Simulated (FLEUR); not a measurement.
# MnZn: which magnetic order is lowest, part 3 of 3

Aim: find out whether MnZn carries moments, and which collinear order costs least.

FLEUR MaX-R8.1; PBE; all-electron FLAPW, Dirac cores, scalar-relativistic bands.

So far, largest spin moment in the muffin-tin sphere (μB): step 2 (run 1 (ferro +)) 3.23; step 3 (order 2, typed as antiferro q=(0,1/2,1/2) +-) 3.42; step 4 (run 3 (antiferro q=(1/2,1/2,1/2) +-)) 3.54; step 5 (start 4: antiferro q=(0,0,1/2) +-) 3.44.

## (6) Run 5 (no spin polarisation)

A spinless run gives the zero against which the gain from the moments is read.

The k list default-1 (kpts.xml, not shown) is a Γ-centred 10×10×10 mesh.

inp.xml reads:

```
<?xml version="1.0" encoding="UTF-8" standalone="no"?>
<fleurInput fleurInputVersion="0.39">
   <comment>
      MnZn
   </comment>
   <calculationSetup>
      <cutoffs Kmax="3.6" Gmax="10.8" GmaxXC="10.8" numbands="0"/>
      <scfLoop itmax="90" minDistance="0.00002" maxIterBroyd="15" imix="Anderson" alpha="0.05" precondParam="0.0" spinf="2.0" sdNocoIR="T"/>
      <coreElectrons ctail="T" frcor="F" kcrel="0" coretail_lmax="0"/>
      <xcFunctional name="pbe" relativisticCorrections="F"/>
      <magnetism jspins="1"/>
      <soc l_soc="F" theta="0.0" phi="0.0" spav="F"/>
      <expertModes spex="0" secvar="F"/>
      <geometryOptimization l_f="F" forcealpha="1.0" forcemix="BFGS" epsdisp="0.00001" epsforce="0.00001"/>
      <ldaU l_linMix="F" mixParam="0.05" spinf="1.0"/>
   </calculationSetup>
   <cell>
      <bzIntegration valenceElectrons="27.0" mode="hist" fermiSmearingEnergy="0.00183747">
         <kPointListSelection listName="default-1"/>
         <xi:include xmlns:xi="http://www.w3.org/2001/XInclude" href="kpts.xml"> </xi:include>
      </bzIntegration>
      <xi:include xmlns:xi="http://www.w3.org/2001/XInclude" href="sym.xml"> </xi:include>
      <bulkLattice scale="1.0">
         <bravaisMatrix>
            <row-1>    5.8014592025219995     0.0000000000000000     0.0000000000000000</row-1>
            <row-2>    0.0000000000000000     5.8014592025219995     0.0000000000000000</row-2>
            <row-3>    0.0000000000000000     0.0000000000000000     5.8014592025219995</row-3>
         </bravaisMatrix>
      </bulkLattice>
   </cell>
   <atomSpecies>
      <species name="Manganese (Mn)" element="Mn" atomicNumber="25">
         <mtSphere radius="2.45" gridPoints="811" logIncrement="0.015"/>
         <atomicCutoffs lmax="10" lnonsphr="8"/>
         <electronConfig flipSpins="F">
            <coreConfig>(1s1/2) (2s1/2) (2p1/2) (2p3/2)</coreConfig>
            <valenceConfig>(3s1/2) (3p1/2) (3p3/2) (4s1/2) (3d3/2) (3d5/2)</valenceConfig>
            <stateOccupation state="(3d3/2)" spinUp="1.000000" spinDown="1.000000"/>
            <stateOccupation state="(3d5/2)" spinUp="1.500000" spinDown="1.500000"/>
         </electronConfig>
         <energyParameters s="4" p="4" d="3" f="4"/>
         <lo type="SCLO" l="0" n="3" eDeriv="0"/>
         <lo type="SCLO" l="1" n="3" eDeriv="0"/>
      </species>
      <species name="Zinc (Zn)" element="Zn" atomicNumber="30">
         <mtSphere radius="2.45" gridPoints="811" logIncrement="0.015"/>
         <atomicCutoffs lmax="10" lnonsphr="8"/>
         <electronConfig flipSpins="F">
            <coreConfig>(1s1/2) (2s1/2) (2p1/2) (2p3/2) (3s1/2) (3p1/2) (3p3/2)</coreConfig>
            <valenceConfig>(4s1/2) (3d3/2) (3d5/2)</valenceConfig>
         </electronConfig>
         <energyParameters s="4" p="4" d="3" f="4"/>
      </species>
   </atomSpecies>
   <atomGroups>
      <atomGroup species="Manganese (Mn)">
         <relPos label="                   1">.0000000000 .0000000000 .0000000000</relPos>
         <force calculate="T" relaxXYZ="TTT"/>
      </atomGroup>
      <atomGroup species="Zinc (Zn)">
         <relPos label="                   2">1.000/2.000 1.000/2.000 1.000/2.000</relPos>
         <force calculate="T" relaxXYZ="TTT"/>
      </atomGroup>
   </atomGroups>
   <output dos="F" band="F" slice="F">
      <bandDOS minEnergy="-.5*Htr" maxEnergy="0.5*Htr" sigma="0.015" storeEVData="T"/>
      <plotting iplot="0" polar="F">
         <plot TwoD="T" vec1="  1.0  0.0  0.0" vec2="  0.0  1.0  0.0" vec3="  0.0  0.0  1.0" zero="  0.0  0.0  0.0" file="plot"/>
      </plotting>
      <moessbauerParams electricFieldGradient="F" isomerShift="F" coreHyperfine="F" valenceHyperfine="F"/>
   </output>
</fleurInput>
```

crystal.txt reads:

```
MnZn
&input film=F cartesian=F /
3.07000000000  0.00000000000  0.00000000000
0.00000000000  3.07000000000  0.00000000000
0.00000000000  0.00000000000  3.07000000000
1.8897261246
1.0 1.0 1.0

2
25 0.00000000000  0.00000000000  0.00000000000
30 0.50000000000  0.50000000000  0.50000000000

&kpt div1=10 div2=10 div3=10 gamma=T /
```

Command:

```
> OMP_NUM_THREADS=1 inpgen -f crystal.txt > inpgen.log  # inp.xml is then edited as shown
> OMP_NUM_THREADS=1 mpirun -n 4 fleur_MPI > fleur.log
```

The log of the run:

```text
[banner, memory and clock lines left out]
Welcome to FLEUR        (www.flapw.de)
      MaX-Release 8.1          (www.max-centre.eu)

 ========== k-point set info ==========
 Selected k-point list: default-1
 k-point list type: mesh
 10 x 10 x 10
 Number of k points: 56

 [... set-up left out ...]
 Iteration:     1   Distance:      19.08139558 me/bohr^3
 Iteration:     2   Distance:      12.31593146 me/bohr^3
 Iteration:     3   Distance:       5.98724605 me/bohr^3
 Iteration:     4   Distance:       6.49801617 me/bohr^3
 Iteration:     5   Distance:       4.43686782 me/bohr^3
[...]
<FermiEnergy value="0.2578884618" units="Htr"/>
         [... left out ...]
         <totalEnergy value="    -2954.7352656226" units="Htr">
            <sumOfEigenvalues value="    -1700.8182913534">
               <coreElectrons value="-1688.3601399295"/>
               <valenceElectrons value="-12.4581514238"/>
            </sumOfEigenvalues>
         [... left out ...]
            <freeEnergy value="-2954.7369110769"/>
            <extrapolationTo0K value="-2954.7360883497"/>
         </totalEnergy>
         <densityConvergence units="me/bohr^3">
            <chargeDensity spin="1" distance="0.0000148133"/>
         </densityConvergence>
      </iteration>
```

Elapsed: 12 s, on 4 MPI ranks of Intel Xeon Platinum 8259CL at 2.50GHz (Skylake/Cascade Lake), shared host; peak memory 0.23 GiB; 45 s of CPU time.

Numbers from this step:

```yaml
free_energy: -80402.4873 eV
program_s_band_gap_on_this_mesh_in_a_metal_only_a_level_spacing: 0.01046 eV
final_state: non-magnetic (no spin polarisation)
```

It lies 982 meV a seeded atom over the first start.

## (7) The states side by side

Free energies are divided by the number of seeded atoms, so that cells of unlike size compare. Wavevectors q in the names are fractions of the primitive cell's reciprocal vectors.

Orders:

```
                       start                                  final state  typed order kept  energy over the lowest (meV a seeded atom)  largest sphere moment (μB)  net moment (μB a primitive cell)  mesh matched  CPU time (s)
                     ferro +  ferromagnetic, with opposed induced moments               yes                                       51.86                       3.225                             3.122           yes          97.4
  antiferro q=(0,1/2,1/2) +-                            antiferromagnetic               yes                                       220.6                       3.418                                 0           yes         473.2
antiferro q=(1/2,1/2,1/2) +-                            antiferromagnetic               yes                                           0                       3.539                                 0           yes         318.8
    antiferro q=(0,0,1/2) +-                            antiferromagnetic               yes                                       107.2                       3.436                                 0           yes         221.1
        no spin polarisation                                 non-magnetic                 -                                        1033                           0                                 0           yes         45.38
```

## (8) What came out

- lowest state found: antiferromagnetic (typed antiferro q=(1/2,1/2,1/2) +-)
- largest site spin moment: 3.54 μB
- next finished state: ferromagnetic, with opposed induced moments, 51.9 meV a seeded atom higher
- energy gained by spin polarisation: 1033 meV a seeded atom

**Reading.** The lowest state found is antiferromagnetic, reached from the start antiferro q=(1/2,1/2,1/2) +-, with moments up to 3.54 μB. The next finished state costs 52 meV a seeded atom. Forming the largest moments gains far more than ordering them, so they should outlast the ordering temperature. This is the lowest of 5 finished starts, no proof of the ground state.

[Logs and program files are shortened in this print: banners, set-up blocks, solver, clock and traceback lines can be left out without a mark of their own.]

[Logs are printed without paths, hosts, clocks, repeated set-up lines and the standing remarks that a program may print on its own settings, such as how far it seeks lower states.]

[Hosts, paths, dates, database ids (printed as entryN), source tags and the programs' standing remarks are cut or masked in the printed files.]

[Where a cell is said to come from a database of computed structures, the database is the Materials Project.]
